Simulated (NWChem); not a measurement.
|  | SMILES | formula | geometry optimised at |
|---|---|---|---|
| A | [NH2][Sn][F] | SnNH2F, singlet | PBE-D3(BJ)/def2-SVP |
| B | C1B(CN=1)C | C3H6BN | PBE0/def2-SVP |
| C | [Br][Pb][OH] | PbHOBr, singlet | PBE0/def2-SVP |
| D | C=C(Cl)OC | C3H5ClO | B3LYP/6-31G* (spherical d) |

Problem. Rank by dipole moment, lowest first, as NWChem gives it at B3LYP/def2-SVP; def2 core potentials past Kr. Flexible species stand in one conformer each, which need not be the lowest.

Solution. B (1.31 D), D (1.56 D), A (2.93 D), C (5.04 D)
